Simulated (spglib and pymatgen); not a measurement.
Hf6Al16Pd7: cubic, a = 12.3032 Å, b = 12.3032 Å, c = 12.3032 Å, α = 90.00°, β = 90.00°, γ = 90.00°.

### Question
Compute d for (-1 3 1) and (-2 0 3) and their interplanar angle.

### Answer
d(-1 3 1) = 3.710 Å, d(-2 0 3) = 3.412 Å, angle between normals 65.3°; both lie in the zone [916].

### Question
Compute d for (233) and (311) and their interplanar angle.

### Answer
d(233) = 2.623 Å, d(311) = 3.710 Å, angle between normals 39.5°; both lie in the zone [0 1 -1].

### Question
Compute d for (3 0 -2) and (1 -1 3) and their interplanar angle.

### Answer
d(3 0 -2) = 3.412 Å, d(1 -1 3) = 3.710 Å, angle between normals 104.5°; both lie in the zone [-2 -11 -3].

The structure is the DFT-relaxed one (GGA, GGA+U or r2SCAN) of Materials Project entry mp-1193241. By spglib and pymatgen, symprec 0.01 Å.
